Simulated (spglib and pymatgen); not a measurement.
Simulated powder pattern, Co Kα, λ = 1.79026 Å (kinematic, ideal powder, no thermal factors, no anomalous dispersion; the 14 strongest lines at most, above 1 %, up to 2θ = 90°):

```csv
2θ (°),I/Imax (%)
20.82,6.9
26.58,20
40.21,24
40.88,100
42.38,16
50.01,37
59.84,8.5
66.02,11
67.58,16
73.42,12
76.50,14
81.66,7.3
87.62,23
88.62,7.9
```

Task: Which structure gives this pattern?
(A) CeSi3Os, I4mm (No. 107), a = b = 4.2126 Å, c = 9.9912 Å, α = β = γ = 90.00°
(B) Ce(SiPd)2, I4/mmm (No. 139), a = b = 4.2356 Å, c = 9.9062 Å, α = β = γ = 90.00°
(C) Tb(SiPd)2, I4/mmm (No. 139), a = b = 4.1384 Å, c = 9.9313 Å, α = β = γ = 90.00°

Result: B, Ce(SiPd)2, I4/mmm (No. 139), a = b = 4.2356 Å, c = 9.9062 Å, α = β = γ = 90.00°

Other candidates: Tb(SiPd)2, DFT-relaxed, Materials Project mp-4250; CeSi3Os, DFT-relaxed, Materials Project mp-1068364.

Coordinates from mp-3826 of the Materials Project (computed, not measured). By spglib and pymatgen, symprec 0.01 Å.
